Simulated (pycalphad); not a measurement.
**Phase fractions of Sn-14.36Al (at.%)**

Source of the numbers: pycalphad with the COST 507 light-alloy database (1999); pressure 1 atm. The data set is of 1999 and partly superseded. Phase fractions are per mole of atoms.

```json
[
 {"T (°C)": "377", "liquid": "0.946", "fcc": "0.054", "bct (Sn)": "-"},
 {"T (°C)": "357", "liquid": "0.930", "fcc": "0.070", "bct (Sn)": "-"},
 {"T (°C)": "337", "liquid": "0.916", "fcc": "0.084", "bct (Sn)": "-"},
 {"T (°C)": "317", "liquid": "0.905", "fcc": "0.095", "bct (Sn)": "-"},
 {"T (°C)": "297", "liquid": "0.895", "fcc": "0.105", "bct (Sn)": "-"},
 {"T (°C)": "277", "liquid": "0.887", "fcc": "0.113", "bct (Sn)": "-"},
 {"T (°C)": "257", "liquid": "0.881", "fcc": "0.119", "bct (Sn)": "-"},
 {"T (°C)": "237", "liquid": "0.875", "fcc": "0.125", "bct (Sn)": "-"},
 {"T (°C)": "217", "liquid": "-", "fcc": "0.136", "bct (Sn)": "0.864"},
 {"T (°C)": "197", "liquid": "-", "fcc": "0.138", "bct (Sn)": "0.862"},
 {"T (°C)": "177", "liquid": "-", "fcc": "0.139", "bct (Sn)": "0.861"},
 {"T (°C)": "157", "liquid": "-", "fcc": "0.140", "bct (Sn)": "0.860"},
 {"T (°C)": "137", "liquid": "-", "fcc": "0.141", "bct (Sn)": "0.859"},
 {"T (°C)": "117", "liquid": "-", "fcc": "0.142", "bct (Sn)": "0.858"},
 {"T (°C)": "97", "liquid": "-", "fcc": "0.143", "bct (Sn)": "0.857"},
 {"T (°C)": "77", "liquid": "-", "fcc": "0.143", "bct (Sn)": "0.857"},
 {"T (°C)": "57", "liquid": "-", "fcc": "0.143", "bct (Sn)": "0.857"},
 {"T (°C)": "37", "liquid": "-", "fcc": "0.143", "bct (Sn)": "0.857"}
]
```
